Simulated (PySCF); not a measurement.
Gas-phase reaction: 2 InF₃ + O → In₂O + 6 F

Energies from PySCF, thermal terms from the rigid-rotor harmonic-oscillator model, ideal gas at 1 bar. † marks an energy on the PBE0/def2-TZVP geometry and frequencies; other levels use their own. MP2 freezes the core. Open shells (unrestricted): O (multiplicity 3), F (multiplicity 2); the rest are closed-shell singlets. Spin-orbit splitting is ignored; it lowers the true energy and changes the entropy of O, F. In: scalar-relativistic def2 core potential, no spin-orbit coupling. MP2 isn't extrapolated to the basis-set limit.

PBE0/def2-TZVP gives ΔH°(298 K) = 1595 kJ.

### Question
What do MP2/def2-SVP†, PBE/def2-TZVP†, PBE/def2-SVP give?

### Answer
MP2/def2-SVP†: 1675 kJ; PBE/def2-TZVP†: 1697 kJ; PBE/def2-SVP: 1670 kJ. For scale, ΔH°(298 K) is 1595 kJ at this level, 1649 kJ at ωB97M-V/def2-TZVP†, and runs from 1092 to 1984 kJ over the 18 levels computed († marks an energy on the PBE0/def2-TZVP geometry).
